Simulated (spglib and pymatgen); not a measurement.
# SrIn₂: a form to analyse

```yaml
crystal:
  lattice:
    - [5.04445, 0.00000, 0.00000]
    - [-2.52223, 4.36862, 0.00000]
    - [0.00000, 0.00000, 8.11531]
  atoms:
    - { symbol: Sr, position: [0.00000, 0.00000, 0.75000] }
    - { symbol: Sr, position: [0.00000, 0.00000, 0.25000] }
    - { symbol: In, position: [0.33333, 0.66667, 0.95349] }
    - { symbol: In, position: [0.66667, 0.33333, 0.04651] }
    - { symbol: In, position: [0.66667, 0.33333, 0.45349] }
    - { symbol: In, position: [0.33333, 0.66667, 0.54651] }
```

Q: Compute the reciprocal basis b1, b2, b3 (a_i·b_j = 2π δ_ij).

A: rows in 1/Å:
```
1.2456  0.7191  0.0000
0.0000  1.4383  0.0000
0.0000  0.0000  0.7742
```

Zone volume 1.387 Å⁻³.

Q: Reduce the Γ-centred 10×10×6 Monkhorst–Pack mesh by symmetry and time reversal: how many points are left?

A: 56 of 600.

Coordinates from mp-20074 of the Materials Project (computed, not measured). Analysis: spglib and pymatgen, 0.01 Å.
